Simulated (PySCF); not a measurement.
Be(OMe)(SeH) (CH4BeOSe), SMILES C[O][Be][SeH].

Coordinates come from a B3LYP-D3(BJ)/def2-SVP optimisation. One conformer was computed; it need not be the lowest.

These are TDDFT-M06-2X/def2-SVPD in PySCF values and carry that method's errors.

Vertical excitations. The molecule is in vacuum.

Computed lowest excited states:
```tsv
state	energy (eV)	λ (nm)	f	main pairs
S1	5.19	239	0.019	HOMO→LUMO 51 %, HOMO→LUMO+1 23 %, HOMO→LUMO+4 18 %
S2	5.64	220	0.046	HOMO→LUMO+1 40 %, HOMO→LUMO 36 %, HOMO→LUMO+4 11 %
S3	6.30	197	0.005	HOMO→LUMO+4 30 %, HOMO→LUMO+2 16 %, HOMO→LUMO+1 14 %, HOMO→LUMO+6 13 %
S4	6.61	187	0.083	HOMO→LUMO+3 75 %
S5	6.78	183	0.011	HOMO→LUMO+2 65 %, HOMO→LUMO+4 14 %, HOMO→LUMO+5 10 %
S6	7.04	176	0.037	HOMO−1→LUMO 61 %, HOMO−1→LUMO+1 15 %, HOMO−1→LUMO+4 10 %
S7	7.10	175	0.002	HOMO→LUMO+5 43 %, HOMO→LUMO+6 26 %, HOMO→LUMO+4 15 %, HOMO→LUMO+1 11 %
S8	7.48	166	0.002	HOMO→LUMO+7 38 %, HOMO−2→LUMO 17 %, HOMO→LUMO+3 15 %, HOMO−1→LUMO 14 %
S9	7.54	164	0.039	HOMO−2→LUMO 46 %, HOMO→LUMO+7 33 %
S10	7.63	163	0.003	HOMO−3→LUMO 41 %, HOMO−3→LUMO+1 30 %, HOMO−3→LUMO+2 7 %
T1	4.90	253	0	HOMO→LUMO 48 %, HOMO→LUMO+4 20 %, HOMO→LUMO+1 20 %
T2	5.52	225	0	HOMO→LUMO 36 %, HOMO→LUMO+1 34 %, HOMO→LUMO+4 16 %
T3	6.10	203	0	HOMO→LUMO+3 63 %, HOMO→LUMO+9 18 %, HOMO→LUMO+7 16 %
T4	6.16	201	0	HOMO→LUMO+1 22 %, HOMO→LUMO+4 22 %, HOMO→LUMO+6 14 %, HOMO→LUMO+10 11 %
```
Triplets are in the Tamm–Dancoff approximation, which puts them higher than full response would, so one can lie above its singlet here.
